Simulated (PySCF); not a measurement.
The group X on allenyl-X is varied. Gas-phase values, no solvent. One relaxed conformer stands for each flexible species; it need not be the lowest. Strings in code marks are SMILES.

The numbers are results of PBE-D3(BJ)/def2-TZVP // PBE0-D3(BJ)/def2-TZVP (PySCF 2.14.0), not measurements. All candidates: neutral, multiplicity 1. Excitations are Tamm–Dancoff values on a coarser integration grid. The basis has no diffuse functions, so Rydberg states are missing or too high.

- S1 excitation (TDA): 3.90 eV
- LUMO: -2.88 eV
- T1 excitation (TDA): 3.59 eV

**Question.** Identify which member has these values.
(A) `C=C=COC`
(B) `BC=C=C`
(C) `C=C=CS`
(D) `C=C=[CH][GeH3]`

**Answer.** B, `BC=C=C`. The others give `C=C=COC`: 4.25 eV, -1.18 eV, 3.85 eV; `C=C=[CH][GeH3]`: 5.44 eV, -0.98 eV, 4.57 eV; `C=C=CS`: 4.16 eV, -1.30 eV, 3.77 eV
